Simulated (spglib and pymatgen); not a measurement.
**Cu2AgO4: a form to analyse**

This cell was written in a non-standard basis with a shifted origin.

```
CELL_PARAMETERS angstrom
     -4.45278    -5.09121    -3.09396
     -1.72935    -6.11622     1.55111
     -4.32840    -0.06563    -1.59258
ATOMIC_POSITIONS crystal
  Ag 0.91498 0.97851 0.08048
  Cu 0.91498 0.47851 0.08048
  Cu 0.41498 0.97851 0.08048
  O  0.02574 0.14920 0.19148
  O  0.33678 0.28518 0.90963
  O  0.49318 0.67184 0.25133
  O  0.80422 0.80782 0.96948
```

Question: Find the space group, the conventional cell and the occupied Wyckoff positions.

Answer: Triclinic, point group -1, Pearson symbol aP7; the primitive cell holds 7 atoms. Sites, in one of the equivalent choices of origin:

Space group P-1 (No. 2); a = 3.617 Å, b = 4.613 Å, c = 5.247 Å, α = 82.26°, β = 86.68°, γ = 82.57°

```
atom  site  symmetry       x       y       z
----  ----  --------  ------  ------  ------
Cu      1g        -1  0.0000  0.5000  0.5000
Cu      1f        -1  0.5000  0.0000  0.5000
Ag      1a        -1  0.0000  0.0000  0.0000
O       2i         1  0.3067  0.2509  0.7285
O       2i         1  0.1707  0.2218  0.2814
```

The structure is the DFT-relaxed one (GGA, GGA+U or r2SCAN) of Materials Project entry mp-1225882. Worked out with spglib and pymatgen to 0.01 Å.
